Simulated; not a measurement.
Defect: interstitial Li in NbInO4 (P2/c), charge state +1. All values below come from PBE, PAW (plane waves to 420 eV).

Settings: 96 host sites, the relaxed PBE lattice, the Γ point alone, smearing 0.01 eV, spin-restricted, no image-charge correction. No zero-point or tunnelling terms. The charge state is imposed; whether it is stable for some Fermi level was not computed. Sites that were not tried may lie lower. The start lies 0.045 eV above the lowest site run (PBE).

Image 2 of the converged band (Li moves alone to another site), 0.69 eV above the start, with the true forces in eV/Å:

```xyz
97
Lattice="9.792 0.000 -0.016 0.000 11.749 0.000 -0.173 0.000 10.399" Properties=species:S:1:pos:R:3:forces:R:3 pbc="T T T"
Nb    -0.179     4.800     3.882   -0.0715    0.0271   -0.0171
Nb    -0.195     4.838     9.049   -0.0087   -0.0047    0.0022
Nb    -0.064    10.723     3.898   -0.0163   -0.0028   -0.0172
Nb    -0.146    10.692     9.087   -0.0056   -0.0010    0.0146
Nb     4.889     4.859     3.909    0.0910    0.0020   -0.0008
Nb     4.689     4.814     9.100    0.0436   -0.0017   -0.0001
Nb     4.864    10.734     3.896    0.0316    0.0171   -0.0096
Nb     4.790    10.686     9.094    0.0149   -0.0110   -0.0005
Nb    -0.057     1.007     1.273   -0.0087    0.0036   -0.0020
Nb    -0.161     1.047     6.473    0.0148    0.0128    0.0068
Nb    -0.007     6.888     1.273    0.0271    0.0302   -0.0002
Nb    -0.045     6.917     6.460   -0.0029   -0.0151   -0.0200
Nb     4.859     1.018     1.271   -0.0083    0.0196   -0.0113
Nb     4.766     1.042     6.479   -0.0160   -0.0062   -0.0034
Nb     4.916     6.939     1.282   -0.0691   -0.0093   -0.0160
Nb     4.801     6.904     6.520   -0.0014    0.0039    0.0002
In     2.361     1.891     3.883    0.0012    0.0211   -0.0177
In     2.254     1.801     9.003   -0.0079    0.0280    0.0169
In     2.417     7.954     3.988    0.0043    0.0155   -0.0588
In     2.299     7.738     9.102   -0.0014    0.0081   -0.0078
In     7.252     1.846     3.853    0.0037   -0.0277   -0.0099
In     7.176     1.862     9.068   -0.0012   -0.0211    0.0030
In     7.302     7.744     3.896    0.0012    0.0204   -0.0251
In     7.222     7.721     9.081   -0.0078   -0.0010    0.0143
In     2.379     3.827     1.130    0.0152    0.1063   -0.0085
In     2.328     4.004     6.461    0.0051    0.0079    0.0032
In     2.430     9.866     1.276   -0.0097    0.0135   -0.0173
In     2.373     9.936     6.561   -0.0008   -0.0033   -0.0116
In     7.290     3.995     1.242    0.0097   -0.0131   -0.0157
In     7.197     3.999     6.488    0.0101   -0.0298    0.0110
In     7.341     9.868     1.297    0.0020   -0.0050   -0.0084
In     7.242     9.861     6.487   -0.0055    0.0063   -0.0004
O      1.231     2.171     2.057    0.0170    0.0283   -0.0005
O      1.130     2.228     7.211   -0.0005    0.0025   -0.0083
O      1.275     8.003     2.105   -0.0688    0.0955   -0.0237
O      1.164     8.105     7.271    0.0210    0.0190    0.0008
O      6.094     2.239     2.045   -0.0027    0.0023   -0.0019
O      6.023     2.219     7.259    0.0086    0.0065    0.0028
O      6.157     8.116     2.076   -0.0367   -0.0355   -0.0134
O      6.064     8.089     7.278   -0.0018   -0.0096   -0.0100
O      3.487     3.842     3.063   -0.0176    0.0044    0.0076
O      3.463     3.633     8.291    0.0044    0.0053   -0.0106
O      3.572     9.587     3.098   -0.0091   -0.0007   -0.0238
O      3.499     9.508     8.349   -0.0009    0.0034   -0.0096
O      8.416     3.603     3.069   -0.0155   -0.0158   -0.0193
O      8.352     3.636     8.273    0.0162    0.0093    0.0037
O      8.489     9.504     3.113   -0.0039    0.0058    0.0027
O      8.392     9.511     8.295   -0.0006   -0.0038   -0.0025
O      3.599     2.167     0.426    0.0040    0.0142    0.0167
O      3.530     2.243     5.674   -0.0074    0.0007   -0.0114
O      3.624     8.089     0.519    0.0105    0.0158   -0.0046
O      3.570     8.143     5.782   -0.0296    0.0212   -0.0424
O      8.501     2.213     0.489    0.0024    0.0007   -0.0002
O      8.397     2.243     5.672    0.0051    0.0039   -0.0015
O      8.532     8.088     0.502    0.0289   -0.0411    0.0187
O      8.453     8.089     5.695   -0.0028   -0.0036   -0.0119
O      1.177     3.685     4.625    0.0360    0.0040   -0.0177
O      1.052     3.591     9.765    0.0079    0.0095   -0.0041
O      1.197     9.576     4.747    0.0041    0.0017   -0.0062
O      1.096     9.495     9.883   -0.0121    0.0186   -0.0196
O      6.069     3.620     4.663    0.0289   -0.0353    0.0179
O      5.970     3.632     9.851   -0.0060   -0.0009   -0.0184
O      6.088     9.518     4.665    0.0028   -0.0093    0.0004
O      6.024     9.493     9.877   -0.0138    0.0117   -0.0143
O      0.929     5.144     2.175    0.0428    0.0559   -0.0046
O      0.908     5.269     7.430    0.0048   -0.0099   -0.0015
O      0.992    11.102     2.275    0.0027    0.0239   -0.0035
O      0.923    11.169     7.497   -0.0091    0.0011   -0.0018
O      5.904     5.290     2.275    0.0080    0.0016   -0.0111
O      5.793     5.262     7.482    0.0071   -0.0051   -0.0120
O      5.913    11.157     2.270    0.0025   -0.0001   -0.0028
O      5.816    11.133     7.463   -0.0013   -0.0033    0.0063
O      3.808     0.651     2.898    0.0005    0.0037   -0.0033
O      3.701     0.567     8.068    0.0032    0.0011    0.0014
O      3.850     6.610     2.975   -0.0860   -0.0303   -0.0737
O      3.714     6.470     8.123   -0.0116    0.0035   -0.0147
O      8.680     0.580     2.884    0.0083    0.0057   -0.0053
O      8.602     0.601     8.088    0.0018   -0.0059   -0.0007
O      8.697     6.439     2.890    0.0154    0.0138   -0.0283
O      8.630     6.476     8.058    0.0061   -0.0017    0.0014
O      3.821     5.248     0.328    0.0405    0.0049   -0.0418
O      3.756     5.290     5.492   -0.0204    0.0039   -0.0099
O      3.867    11.120     0.309   -0.0027    0.0138   -0.0044
O      3.763    11.157     5.497   -0.0063    0.0021    0.0098
O      8.705     5.265     0.250    0.0230    0.0070   -0.0072
O      8.633     5.255     5.470   -0.0171   -0.0002    0.0159
O      8.738    11.132     0.294    0.0047   -0.0067   -0.0130
O      8.640    11.150     5.500   -0.0070   -0.0053   -0.0013
O      0.930     0.624     4.857    0.0086    0.0079   -0.0073
O      0.866     0.579    10.072    0.0059   -0.0019   -0.0130
O      1.007     6.482     4.817    0.0323   -0.0071   -0.0293
O      0.873     6.451    10.059   -0.0048    0.0122    0.0147
O      5.854     0.601     4.863    0.0079    0.0016   -0.0032
O      5.776     0.583    10.053   -0.0036    0.0067    0.0037
O      5.887     6.460     4.889   -0.0091   -0.0048   -0.0351
O      5.773     6.476    10.081   -0.0257   -0.0038    0.0058
Li     2.420     5.562     3.015   -0.0221   -0.4039    0.6817
```
